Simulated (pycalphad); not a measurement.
Source of the numbers: pycalphad with the COST 507 light-alloy database (1999); pressure 1 atm. These are 1990s assessments: newer ones move some temperatures and phases. Kinetics are ignored, which matters at the lower temperatures.

Question: How does the equilibrium phase assembly of Ti-3.21Nb (wt.%) change on cooling from 2577 °C to 257 °C?

Answer: 
| T (°C) | phases above | phases below |
|---|---|---|
| 1670.5 | liquid | bcc + liquid |
| 1670.2 | bcc + liquid | bcc |
| 851.3 | bcc | bcc + hcp |
| 725.3 | bcc + hcp | hcp |
| 564.2 | hcp | bcc + hcp |
Changes were sought between steps of 40 K, so a narrower field can be missed.
